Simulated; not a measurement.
# SnGe2 (model cell, started as cuprite): a soft mode frozen in

Aim: this structure of SnGe2 (model cell, started as cuprite) is to be tested for unstable modes, and one is followed downhill.

Main program and level: unnamed code; DFT PBEsol, scalar-relativistic, plane waves, PAW.

The structure was built from a prototype and need not be the compound's stable phase.

**1. The structure**

It takes space group Pn-3m (No. 224, cubic). The conventional cell has a = 5.946 Å, b = 5.946 Å, c = 5.946 Å, α = 90.00°, β = 90.00°, γ = 90.00°. Sn has 4 Ge at 2.57 Å nearest. Nearest to Ge lie 2 Sn at 2.57 Å. Farther neighbours are not listed.

Coordinates:

```cif
data_structure
_symmetry_space_group_name_H-M 'Pn-3m:1'
_symmetry_Int_Tables_number 224
_cell_length_a 5.9458
_cell_length_b 5.9458
_cell_length_c 5.9458
_cell_angle_alpha 90.000
_cell_angle_beta 90.000
_cell_angle_gamma 90.000
_cell_volume 210.19
loop_
_atom_site_label
_atom_site_type_symbol
_atom_site_symmetry_multiplicity
_atom_site_Wyckoff_symbol
_atom_site_fract_x
_atom_site_fract_y
_atom_site_fract_z
_atom_site_occupancy
Sn1 Sn 2 a 0.00000 0.00000 0.00000 1
Ge1 Ge 4 b 0.25000 0.25000 0.25000 1
```

**2. Phonons on a q mesh**

The cell comes from relaxations at this level that are not shown. Stability and thermal properties need the whole zone. Linear response on a 2×2×2 q mesh gives force constants as far as a supercell of that size would.

File input.yaml:

```yaml
crystal:
  lattice:
    - [5.9457589544, 0.0, 0.0]
    - [0.0, 5.9457589544, 0.0]
    - [0.0, 0.0, 5.9457589544]
  atoms:
    - { symbol: Sn, position: [0.0, 0.0, 0.0] }
    - { symbol: Sn, position: [0.5, 0.5, 0.5] }
    - { symbol: Ge, position: [0.25, 0.25, 0.25] }
    - { symbol: Ge, position: [0.75, 0.75, 0.25] }
    - { symbol: Ge, position: [0.75, 0.25, 0.75] }
    - { symbol: Ge, position: [0.25, 0.75, 0.75] }
kpoints:
  mp_grid: { grid: [6, 6, 6] }
hamiltonian:
  xc: pbesol
scf:
  occupations: { method: methfessel_paxton, width: 0.2 }
output:
  eigenvalues: true
phonons:
  method: dfpt
  qmesh: [2, 2, 2]
  temperatures: { t_max: 1000, t_step: 50 }
  qpath:
    path:
      - [[0.0, 0.0, 0.0], [0.0, 0.5, 0.0], [0.5, 0.5, 0.0], [0.0, 0.0, 0.0], [0.5, 0.5, 0.5], [0.0, 0.5, 0.0]]
      - [[0.5, 0.5, 0.5], [0.5, 0.5, 0.0]]
    npoints: 10
```

Launch:

```console
dft run input.yaml --threads 8 --pin off --max-ram 14336MiB --backend cpu --events-out ev --progress --plain --runs-dir out
```

Numbers of over 12 decimals in the logs are rounded to 6 here.

Log:

```text
Warning: phonons: the dynamical matrix that this run interpolates holds no multipole term above the dipole-dipole one, and a site of this crystal is no centre of inversion, so its interpolated transverse optical and acoustic branches and sound speeds can stay off near Gamma, and the density of states and the thermodynamics with them. What a run solves at a wave vector of phonons.qpoints, Gamma apart, where the deck admits one, is free of this, and under fd what a larger phonons.supercell samples
Engine: dft, aarch64-unknown-linux-gnu
Pseudopotentials: kind: paw
Pseudopotential: Sn, paw, valence charge 14, recommended cutoff 420 eV (normal), Sn.paw
Pseudopotential: Ge, paw, valence charge 14, recommended cutoff 420 eV (normal), Ge.paw
Functional definition: PBEsol
  exchange = pbesol_x
  correlation = pbesol_c
Crystal: 6 atoms, lattice volume = 210.195 Å³
Basis set: ecut = 420 eV, 4067 PW (Γ), exchange–correlation on 80×80×80 points (8 copies of the dense FFT grid, shifted against one another)
Bands: 51, of which v1, the nominal top of the filled ones, is band 42 counted from 1 (41 counted from 0)
Symmetry: 48 space group operations
k-points: 20 of 216
Non-local potential: Sn, projectors of the file, l = 0: 2, l = 1: 2, l = 2: 2, l = 3: 2
Non-local potential: Ge, projectors of the file, l = 0: 2, l = 1: 2, l = 2: 3, l = 3: 1
PAW form: soft (Blöchl's): semilocal exchange-correlation on the pseudo side does not see the compensation charge
PAW frozen core: Sn, regenerated for the run's functional, and the local potential with it (the file was generated under x = pbe(κ = 0.804, μ = 0.219515), c = pbe(β = 0.066725))
PAW frozen core: Ge, regenerated for the run's functional, and the local potential with it (the file was generated under x = pbe(κ = 0.804, μ = 0.219515), c = pbe(β = 0.066725))
PAW one-centre angular grid: Sn, 590 points (default); XC on 64 Gauss nodes
PAW one-centre angular grid: Ge, 590 points (default); XC on 64 Gauss nodes
Initial density: superposition of atomic densities (neutral atoms: chi_scale 0, normalization atom), corrected by the library's trained network
Initial wavefunctions: pseudopotential atomic-orbital guess
Functional: x = pbesol(κ = 0.804, μ = 0.123457), c = pbesol(β = 0.046)
SCF iter   1: F=—  HF=-28906.553063 eV  |F-HF|=—  |Δ(HF+E_count)|=         —  Δρ=2.15e-3  dr2=1.19e-2  ethr=1.77e-3  ⟨swp⟩=7.0  Hψ=3887  notcnv=0
preconditioner: auto → LDOS  [metal: Δε(μ)=0.079 eV  Ē_g=6.870 eV  σ=0.200 eV  W_gap=0.32  n_scr=32 (ndim 8)  ℏωp=12.5 eV  f_vac=0.019  D(μ)=4.51/eV (n_scr^D=26)  β→1.0]
SCF iter   2: F=—  HF=-28906.547034 eV  |F-HF|=—  |Δ(HF+E_count)|=   6.03e-3  S|Δr|=    0.00e0  Δρ=3.72e-4  dr2=3.07e-4  ethr=1.42e-5  ⟨swp⟩=2.8  Hψ=2065  notcnv=0
SCF iter   3: F=—  HF=-28906.547119 eV  |F-HF|=—  |Δ(HF+E_count)|=   8.49e-5  S|Δr|=    0.00e0  Δρ=2.47e-4  dr2=1.19e-4  ethr=3.65e-7  ⟨swp⟩=2.0  Hψ=1837  notcnv=0
SCF iter   4: F=—  HF=-28906.547022 eV  |F-HF|=—  |Δ(HF+E_count)|=   9.64e-5  S|Δr|=    0.00e0  Δρ=8.14e-5  dr2=1.00e-5  ethr=1.42e-7  ⟨swp⟩=2.0  Hψ=1837  notcnv=0
SCF iter   5: F=—  HF=-28906.547016 eV  |F-HF|=—  |Δ(HF+E_count)|=   6.71e-6  S|Δr|=    0.00e0  Δρ=1.74e-5  dr2=9.41e-7  ethr=1.19e-8  ⟨swp⟩=2.0  Hψ=1836  notcnv=0
SCF iter   6: F=—  HF=-28906.547015 eV  |F-HF|=—  |Δ(HF+E_count)|=   1.06e-7  S|Δr|=    0.00e0  Δρ=6.65e-6  dr2=9.42e-8  ethr=1.12e-9  ⟨swp⟩=2.0  Hψ=1434  notcnv=0
SCF iter   7: F=—  HF=-28906.547016 eV  |F-HF|=—  |Δ(HF+E_count)|=   1.90e-8  S|Δr|=    0.00e0  Δρ=1.59e-6  dr2=4.76e-9  ethr=1.12e-10  ⟨swp⟩=2.0  Hψ=1445  notcnv=0
SCF iter   8: F=—  HF=-28906.547016 eV  |F-HF|=—  |Δ(HF+E_count)|=  8.80e-10  S|Δr|=    0.00e0  Δρ=2.34e-7  dr2=8.66e-11  ethr=5.67e-12  ⟨swp⟩=2.0  Hψ=1852  notcnv=0
SCF iter   9: F=-28906.547016 eV  HF=-28906.547016 eV  |F-HF|=3.64e-12  |Δ(HF+E_count)|=  2.91e-11  S|Δr|=    0.00e0  Δρ=2.39e-8  dr2=1.56e-12  ethr=1.00e-12  ⟨swp⟩=11.8  Hψ=5093  notcnv=0
SCF 1 converged in 9 iterations: F = -28906.547016 eV  dr2 = 1.56e-12
  greatest PAW one-centre occupation: 0.998 electrons in one spin orbital (limit 2), on the Ge atom at site 5 (counted from 0), in its partial waves of l = 2
Initial density: read from a saved state, or passed on in memory by an earlier SCF of this step, an earlier step, the calling program or the single point that the run made first
iter 1 solved again at ethr=6.13e-7 eV; its pass at ethr=3.10e-3 eV (dr2=5.15e-4 eV) is discarded
SCF iter   1: F=—  HF=-28906.547016 eV  |F-HF|=—  |Δ(HF+E_count)|=         —  Δρ=2.23e-6  dr2=1.24e-8  ethr=6.13e-7  ⟨swp⟩=3.0  Hψ=6122  notcnv=0
eigensolver tolerance schedule: the retry pair's looser diagonalisation over-reported the residual by 41690.60 of it (diagonalisation noise at an unbounded share of the residual, at the tolerance the schedule requests for it); recorded, not acted on — ethr = c·dr2/N_el stays at c = 1.0e-1
preconditioner: auto → LDOS  [metal: Δε(μ)=0.071 eV  Ē_g=6.863 eV  σ=0.200 eV  W_gap=0.29  n_scr=32 (ndim 8)  ℏωp=12.5 eV  f_vac=0.015  D(μ)=4.46/eV (n_scr^D=26)  β→1.0]
SCF iter   2: F=—  HF=-28906.547016 eV  |F-HF|=—  |Δ(HF+E_count)|=   4.94e-7  S|Δr|=    0.00e0  Δρ=2.93e-6  dr2=1.41e-8  ethr=1.47e-11  ⟨swp⟩=4.0  Hψ=2890  notcnv=0
SCF iter   3: F=—  HF=-28906.547016 eV  |F-HF|=—  |Δ(HF+E_count)|=   9.64e-9  S|Δr|=    0.00e0  Δρ=1.16e-6  dr2=3.29e-9  ethr=1.47e-11  ⟨swp⟩=2.0  Hψ=1859  notcnv=0
SCF iter   4: F=—  HF=-28906.547016 eV  |F-HF|=—  |Δ(HF+E_count)|=  4.55e-10  S|Δr|=    0.00e0  Δρ=8.60e-7  dr2=1.86e-9  ethr=3.91e-12  ⟨swp⟩=1.0  Hψ=1020  notcnv=0
SCF iter   5: F=—  HF=-28906.547016 eV  |F-HF|=—  |Δ(HF+E_count)|=  3.97e-10  S|Δr|=    0.00e0  Δρ=6.45e-7  dr2=1.02e-9  ethr=2.22e-12  ⟨swp⟩=1.0  Hψ=1020  notcnv=0
SCF iter   6: F=—  HF=-28906.547016 eV  |F-HF|=—  |Δ(HF+E_count)|=  1.89e-10  S|Δr|=    0.00e0  Δρ=5.05e-7  dr2=6.32e-10  ethr=1.22e-12  ⟨swp⟩=1.0  Hψ=1020  notcnv=0
SCF iter   7: F=—  HF=-28906.547016 eV  |F-HF|=—  |Δ(HF+E_count)|=  2.29e-10  S|Δr|=    0.00e0  Δρ=2.22e-7  dr2=1.23e-10  ethr=1.00e-12  ⟨swp⟩=2.0  Hψ=1108  notcnv=0
SCF iter   8: F=—  HF=-28906.547016 eV  |F-HF|=—  |Δ(HF+E_count)|=  4.73e-11  S|Δr|=    0.00e0  Δρ=8.98e-8  dr2=2.12e-11  ethr=1.00e-12  ⟨swp⟩=1.0  Hψ=1020  notcnv=0
SCF iter   9: F=-28906.547016 eV  HF=-28906.547016 eV  |F-HF|=1.09e-11  |Δ(HF+E_count)|=  3.64e-12  S|Δr|=    0.00e0  Δρ=5.46e-8  dr2=6.47e-12  ethr=1.00e-12  ⟨swp⟩=3.3  Hψ=2079  notcnv=0
SCF 2 converged in 9 iterations: F = -28906.547016 eV  dr2 = 6.47e-12
  greatest PAW one-centre occupation: 0.998 electrons in one spin orbital (limit 2), on the Ge atom at site 3 (counted from 0), in its partial waves of l = 2
phonons: the bands overlap, so this run is a metal and interpolates without the dipole-dipole term. If the crystal is really an insulator or semiconductor, its LO-TO splitting is missing
NSCF: frozen V_eff on 20 k-points
NSCF: frozen V_eff on 68 k-points
DFPT response loops at q = (0, 0, 0) (fractional): preconditioner auto → Kerker (q_TF=auto, 2.342 Å⁻¹) (partly filled bands, converged f_vac=0.015); β = 1.00, the filter's whole step (`scf.mixing.beta` (0.50) is not read by the response loops under this deck's `scf.mixing.preconditioner`; to damp them name `kerker` or `kerker_dos`, under which they read `scf.mixing.beta`, and type it under 1.00, their step now; both keys bind the ground state too); Broyden in place of MSR1
NSCF: frozen V_eff on 224 k-points
DFPT response loops at q = (0, 0, -0.5) (fractional): mixed as the last ones told, above
NSCF: frozen V_eff on 224 k-points
DFPT response loops at q = (0, -0.5, -0.5) (fractional): mixed as the last ones told, above
NSCF: frozen V_eff on 136 k-points
DFPT response loops at q = (-0.5, -0.5, -0.5) (fractional): mixed as the last ones told, above
SCF converged after 9 iterations
Stability not checked: this state was not tested for a lower state beside it, because cold or Methfessel-Paxton smearing, or corrected tetrahedra, fill the levels in a way that the test cannot read (fill_not_monotonic; see scf.lower_state_search)
Free energy (F): -28906.547016 eV
Harris-Foulkes:  -28906.547016 eV  (|F-HF|=3.64e-12)
Internal energy: -28906.544917 eV  (E = F + TS)
E sigma→0 (E₀):  -28906.546491 eV
Entropy (-TS):   -0.002099 eV (-0.350 meV/atom)
Fermi energy:    4.936868 eV
--- Per-component energies (eV) ---
  E_band       = -1124.169105
  E_kinetic    = 809.134403
  E_local      = -13641.316772  (includes V_loc(G=0)·N_el)
  E_nonlocal   = 1605.770787
  E_hartree    = 6240.520839
  E_xc         = -1050.711408
  E_vxc        = -442.065900  (∫ρ·V_xc dr)
  E_paw        = -16032.709631  (= ΣΔE_a)
  E_vpaw       = -1936.734973  (= ΣTr[D̂ρ^β])
  E_aug_tail   = 0.001678  (compensation charges beyond the density's cutoff)
  E_ewald      = -6841.476236
  E_core_change = 4.241424  (= ΣΔE_core)
  E_smearing   = -0.002099  (= −TS)
  E_closure    = -0.000000  (closes the sum)
  Σ components = -28906.547016   (vs F -28906.547016, Δ=0.00e0)
--- Band table (eV; the first three rows and the last of 20) ---
  k-point 0: bands = [... 38 lower, 2.4383, 3.2932, 3.2932, 5.6363, 5.6363, 5.6363, 6.4839, 6.4839, ... 5 higher]
  k-point 1: bands = [... 38 lower, 3.3925, 3.4329, 3.5007, 5.3488, 5.3572, 5.3572, 6.3427, 6.3427, ... 5 higher]
  k-point 2: bands = [... 38 lower, 3.6855, 3.8140, 4.4033, 4.7513, 5.1921, 5.1921, 5.8842, 5.9150, ... 5 higher]
  k-point 19: bands = [... 38 lower, 2.9882, 4.7665, 4.7665, 4.7665, 6.4317, 6.4317, 6.6838, 6.6838, ... 5 higher]
--- Phonons (Γ-DFPT): 2 representative perturbations + reference (Σ response iterations 6) ---
  ASR residual: 6.436e-5 → 0.000e0 eV/Å²; symmetrization residual: 4.475e-6 eV/Å²
  ASR residual per site (eV/Å²): 9.30e-6 9.30e-6 6.44e-5 6.44e-5 6.44e-5 6.44e-5
  Γ frequencies (cm⁻¹): -111.75 -111.75 -111.75 -111.55 -111.55 -89.10 -89.10 -89.10 0.00 0.00 0.00 120.99 120.99 120.99 216.96 258.05 258.05 258.05
--- Phonons (arbitrary-q DFPT): 4 irreducible q on the 2×2×2 mesh ---
  q = [0.0000, 0.0000, 0.0000] (star 1, of the zone-centre solve; hermiticity 1.40e-6, symmetrization 8.39e-12): -111.75 -111.75 -111.75 -111.55 -111.55 -89.10 -89.10 -89.10 -0.00 0.00 0.00 120.99 120.99 120.99 216.96 258.05 258.05 258.05
  q = [0.0000, 0.0000, -0.5000] (star 3, 4 solved perturbations in 284 linear systems a pass and spin channel, the states on 112 of 216 k-point pairs; hermiticity 2.28e-6, symmetrization 1.17e-8): -119.39 -119.39 -104.33 -104.33 -96.27 -96.27 -85.41 -85.41 -36.52 -36.52 75.02 75.02 114.70 114.70 241.22 241.22 259.03 259.03
  q = [0.0000, -0.5000, -0.5000] (star 3, 4 solved perturbations in 284 linear systems a pass and spin channel, the states on 112 of 216 k-point pairs; hermiticity 5.02e-6, symmetrization 1.17e-8): -114.80 -114.80 -105.24 -105.24 -92.01 -92.01 -83.60 -83.60 -35.48 -35.48 73.03 73.03 119.47 119.47 236.46 236.46 255.84 255.84
  q = [-0.5000, -0.5000, -0.5000] (star 1, 2 solved perturbations in 108 linear systems a pass and spin channel, the states on 68 of 216 k-point pairs; hermiticity 1.58e-6, symmetrization 1.02e-9): -124.82 -124.82 -124.82 -84.41 -84.41 -84.41 -74.34 -74.34 -35.85 -35.85 -35.85 124.24 124.24 124.24 210.55 259.04 259.04 259.04
  sum rule: each row above includes the acoustic sum rule's correction from the zone centre's row sums; it moved no ω² by more than (0.69 cm⁻¹)²
  mesh force constants: q→R imaginary residual 2.82e-17; ASR residual 6.436e-5 → 0.000e0 eV/Å²; symmetrization residual 7.994e-15 eV/Å²
  interpolated dispersion: 62 rows × 18 modes
  density of states and harmonic sums: on the 12×12×12 q-mesh, interpolated from the force constants of a 2×2×2 supercell (no non-analytic term)
  largest difference from the sums on the solved wave vectors: F 6.77e-2 eV, S 8.51e-5 and C_V 1.91e-5 eV/K
  zero-point energy: 0.084953 eV/cell   skipped modes (ω ≤ 0): 848, of them read as no rigid motion or as one in doubt: 845 (1.005e1 modes/cell left out, lowest -124.82 cm⁻¹)   left out of the sums: 5.58e-1 of the cell's modes: C_V's classical limit lies that fraction below 3 k_B per atom; for a crystal, a wire or a layer, F and S can be off by more, and a phonons.interpolated_qmesh denser along its periods is the remedy for the sampling
```

Wall time 4.9 min (8 threads of Arm Neoverse N1, shared host); peak memory 3.3 GiB; 36 min of CPU time.

This step gave:

```yaml
volume_per_atom: 35.03 Å³
gap_on_the_k_mesh: 0 eV
sum_rule_residual_before_enforcement: 6.44e-5 eV/Å²
lowest_frequency_on_the_path: -124.8 cm⁻¹
point_group: m-3m
highest_frequency_on_the_path_or_at_a_solved_wavevector: 259.0 cm⁻¹
highest_optical_mode_at_the_zone_centre_no_lo_to_term: 258.1 cm⁻¹
lowest_optical_zone_centre_mode: -111.8 cm⁻¹
lowest_mode_on_the_q_mesh_acoustic_modes_at_gamma_apart: -124.8 cm⁻¹
```

Frequencies (cm⁻¹) solved at each irreducible wavevector; negative means imaginary. Frequencies by wavevector, by row:

```csv
q in reciprocal lattice units,star,mode 1,mode 2,mode 3,mode 4,mode 16,mode 17,mode 18
0 0 0,1,-111.8,-111.8,-111.8,-111.5,258.1,258.1,258.1
0 0 -0.5,3,-119.4,-119.4,-104.3,-104.3,241.2,259,259
0 -0.5 -0.5,3,-114.8,-114.8,-105.2,-105.2,236.5,255.8,255.8
-0.5 -0.5 -0.5,1,-124.8,-124.8,-124.8,-84.4,259,259,259
```

Interpolated from a 2×2×2 q mesh. The phonon branches at the labelled points (cm⁻¹):

```csv
point,branch 1,branch 2,branch 3,branch 4,branch 15,branch 16,branch 17,branch 18
Γ,-112,-112,-112,-112,217,258,258,258
halfway,-116,-116,-111,-105,226,254,258,258
X,-119,-119,-104,-104,241,241,259,259
halfway,-115,-115,-109,-109,239,239,258,258
M,-115,-115,-105,-105,236,236,256,256
halfway,-114,-114,-110,-110,229,250,257,258
Γ,-112,-112,-112,-112,217,258,258,258
halfway,-118,-118,-101,-101,227,249,258,258
R,-125,-125,-125,-84,210,259,259,259
halfway,-120,-118,-108,-103,226,248,257,258
X,-119,-119,-104,-104,241,241,259,259
jump to R,-125,-125,-125,-84,210,259,259,259
halfway,-122,-122,-114,-93,219,252,257,257
M,-115,-115,-105,-105,236,236,256,256
```

Symmetry leaves 4 wavevectors to solve. The lowest mode among them, the acoustic zeros apart, lies at q = (-0.5, -0.5, -0.5) and is imaginary, 124.8i cm⁻¹, so the energy falls along it.

**3. The mode frozen in, largest atomic shift 0 Å**

The mode followed lies at q = (-0.5, -0.5, -0.5) with frequency 124.8i cm⁻¹ and is 3-fold degenerate, the softest among the wavevectors solved. At small amplitude the distorted cell has space group no. 72 by a symmetry search on the positions. The undistorted cell that holds it gives the zero of energy on the same k mesh.

System of this step: SnGe2 (model cell, started as cuprite). Symmetry: Pn-3m, No. 224, cubic system. Conventional cell: a = 5.946 Å, b = 5.946 Å, c = 5.946 Å, α = 90.00°, β = 90.00°, γ = 90.00°. Sn has 4 Ge at 2.57 Å nearest. Ge has 2 Sn at 2.57 Å nearest. Farther neighbours are not listed.

File input.yaml:

```yaml
crystal:
  lattice:
    - [5.9457589544, 5.9457589544, 0.0]
    - [5.9457589544, 0.0, 5.9457589544]
    - [5.9457589544, 0.0, -5.9457589544]
  atoms:
    - { symbol: Sn, position: [0.0, 0.5, 0.5] }
    - { symbol: Sn, position: [0.0, 0.0, 1.0] }
    - { symbol: Sn, position: [0.5, 0.25, 0.75] }
    - { symbol: Sn, position: [0.5, 0.75, 0.25] }
    - { symbol: Ge, position: [0.25, 0.125, 0.875] }
    - { symbol: Ge, position: [0.25, 0.625, 0.375] }
    - { symbol: Ge, position: [0.75, 0.125, 0.875] }
    - { symbol: Ge, position: [0.75, 0.625, 0.375] }
    - { symbol: Ge, position: [0.25, 0.625, 0.875] }
    - { symbol: Ge, position: [0.25, 0.125, 0.375] }
    - { symbol: Ge, position: [0.75, 0.125, 0.375] }
    - { symbol: Ge, position: [0.75, 0.625, 0.875] }
kpoints:
  mp_grid: { grid: [6, 6, 6] }
hamiltonian:
  xc: pbesol
scf:
  occupations: { method: methfessel_paxton, width: 0.2 }
output:
  forces: true
  stress: true
  eigenvalues: true
```

Log:

```text
[...]
Crystal: 12 atoms, lattice volume = 420.390 Å³
Basis set: ecut = 420 eV, 8099 PW (Γ), exchange–correlation on 120×120×120 points (8 copies of the dense FFT grid, shifted against one another)
Bands: 101, of which v1, the nominal top of the filled ones, is band 84 counted from 1 (83 counted from 0)
Symmetry: 96 space group operations
[...]
k-points: 16 of 216
[...]
k-point 0: bands = [... 80 lower, 4.7691, 4.7691, 4.7691, 5.6347, 5.6347, 5.6347, 6.4316, 6.4316, ... 13 higher]
  k-point 1: bands = [... 80 lower, 4.6691, 4.6691, 4.9773, 5.3102, 5.3102, 5.6901, 5.9627, 6.2043, ... 13 higher]
  k-point 2: bands = [... 80 lower, 4.3822, 4.3822, 4.9120, 5.0346, 5.0346, 5.0576, 5.6537, 5.6537, ... 13 higher]
  k-point 15: bands = [... 80 lower, 4.0177, 4.0177, 4.3454, 4.3454, 4.9277, 4.9277, 5.3058, 5.3058, ... 13 higher]
[key lines of the parts left out:]
SCF converged after 7 iterations
Free energy (F): -57813.084084 eV
Fermi energy:    4.982114 eV
P = ⅓ Tr σ = 0.1212 GPa (1.212 kbar)
```

It took 8.8 s on 8 threads; peak memory 2.1 GiB.

This step gave:

| Property | Result |
| --- | --- |
| pressure | 0.1212 GPa |
| energy from the undistorted cell | 0 meV/atom |

The run ends at a pressure of 0.12 GPa.

**4. The mode frozen in, largest atomic shift 0.6 Å**

The atoms are moved along the unstable eigenvector, the largest shift by 0.6 Å, with the cell fixed.

File input.yaml:

```yaml
crystal:
  lattice:
    - [5.9457589544, 5.9457589544, 0.0]
    - [5.9457589544, 0.0, 5.9457589544]
    - [5.9457589544, 0.0, -5.9457589544]
  atoms:
    - { symbol: Sn, position: [0.0, 0.5202865559, 0.5] }
    - { symbol: Sn, position: [0.0, -0.0202865559, 1.0] }
    - { symbol: Sn, position: [0.5, 0.2297134441, 0.75] }
    - { symbol: Sn, position: [0.5, 0.7702865559, 0.25] }
    - { symbol: Ge, position: [0.1929128089, 0.167812151, 0.9035435955] }
    - { symbol: Ge, position: [0.3070871911, 0.582187849, 0.3464564045] }
    - { symbol: Ge, position: [0.75, 0.1963557465, 0.875] }
    - { symbol: Ge, position: [0.75, 0.5536442535, 0.375] }
    - { symbol: Ge, position: [0.3070871911, 0.6107249599, 0.8464564045] }
    - { symbol: Ge, position: [0.1929128089, 0.1392750401, 0.4035435955] }
    - { symbol: Ge, position: [0.75, 0.1963557465, 0.375] }
    - { symbol: Ge, position: [0.75, 0.5536442535, 0.875] }
kpoints:
  mp_grid: { grid: [6, 6, 6] }
hamiltonian:
  xc: pbesol
scf:
  occupations: { method: methfessel_paxton, width: 0.2 }
output:
  forces: true
  stress: true
  eigenvalues: true
```

Log:

```text
[...]
Crystal: 12 atoms, lattice volume = 420.390 Å³
Basis set: ecut = 420 eV, 8099 PW (Γ), exchange–correlation on 120×120×120 points (8 copies of the dense FFT grid, shifted against one another)
Bands: 101, of which v1, the nominal top of the filled ones, is band 84 counted from 1 (83 counted from 0)
Symmetry: 8 space group operations
[...]
k-points: 46 of 216
[...]
k-point 0: bands = [... 80 lower, 4.8510, 4.8652, 5.1909, 5.2135, 5.5874, 5.6205, 5.7058, 6.0983, ... 13 higher]
  k-point 1: bands = [... 80 lower, 4.7481, 4.8198, 4.9623, 5.2592, 5.3512, 5.4837, 5.7036, 6.1029, ... 13 higher]
  k-point 2: bands = [... 80 lower, 4.5117, 4.5766, 4.7615, 4.8911, 5.1137, 5.4232, 5.5254, 5.8474, ... 13 higher]
  k-point 45: bands = [... 80 lower, 3.7979, 4.1225, 4.4324, 4.4514, 5.2242, 5.3064, 5.7188, 5.8955, ... 13 higher]
[key lines of the parts left out:]
SCF converged after 8 iterations
Free energy (F): -57816.762291 eV
Fermi energy:    4.929753 eV
P = ⅓ Tr σ = -2.8134 GPa (-28.134 kbar)
```

Run time: 28 s. Hardware: 8 threads; peak memory 2.8 GiB.

Numbers from this step:

* pressure: -2.813 GPa
* energy from the undistorted cell: -306.7 meV/atom

The energy, extrapolated to zero smearing, is -306.66 meV/atom against the undistorted cell.

The run ends at a pressure of -2.81 GPa, with forces up to 1.5 eV/Å.

(Continued in part 2 of 2.)

[Logs are printed without paths, hosts, clocks, repeated set-up lines and the standing remarks that a program may print on its own settings, such as how far it seeks lower states.]

[Hosts, paths, dates, database ids (printed as entryN), source tags and the programs' standing remarks are cut or masked in the printed files.]
